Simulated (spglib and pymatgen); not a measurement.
Space group P4/nmm, origin choice 1 (No. 129); a = 4.041 Å, b = 4.041 Å, c = 7.102 Å, α = 90.00°, β = 90.00°, γ = 90.00°

```
atom  site  symmetry       x       y       z
----  ----  --------  ------  ------  ------
Pr      2c       4mm  0.0000  0.5000  0.3106
Co      2a      -4m2  0.0000  0.0000  0.0000
Si      2c       4mm  0.5000  0.0000  0.1603
```

In a 2×2×2 supercell of the conventional cell, repeated periodically, the Co atom at (0.0000, 0.0000, 0.0000) of the first cell is replaced by Sc; no atom relaxes.

Q: What space group results, and how do the sites split?

A: Tetragonal, point group -42m (order 8, from 16), Pearson symbol tP48. (No energy is implied.) Sites in one of the equivalent settings:

Space group P-4m2 (No. 115); a = b = 8.0830 Å, c = 14.2041 Å, α = β = γ = 90.00°

```
atom  site  symmetry       x       y       z
----  ----  --------  ------  ------  ------
Pr      4j       .m.  0.0000  0.2500  0.1553
Pr      4j       .m.  0.2500  0.0000  0.3447
Pr      4k       .m.  0.5000  0.2500  0.1553
Pr      4k       .m.  0.2500  0.5000  0.3447
Sc      1a      -4m2  0.0000  0.0000  0.0000
Co      1d      -4m2  0.0000  0.0000  0.5000
Co      2g      2mm.  0.0000  0.5000  0.0000
Co      2g      2mm.  0.0000  0.5000  0.5000
Co      1b      -4m2  0.5000  0.5000  0.0000
Co      1c      -4m2  0.5000  0.5000  0.5000
Co      4h       ..2  0.2500  0.2500  0.0000
Co      4i       ..2  0.2500  0.2500  0.5000
Si      4j       .m.  0.0000  0.2500  0.4198
Si      4j       .m.  0.2500  0.0000  0.0802
Si      4k       .m.  0.5000  0.2500  0.4198
Si      4k       .m.  0.2500  0.5000  0.0802
```

The structure is the DFT-relaxed one (GGA, GGA+U or r2SCAN) of Materials Project entry mp-1018892. Analysis: spglib and pymatgen, 0.01 Å.
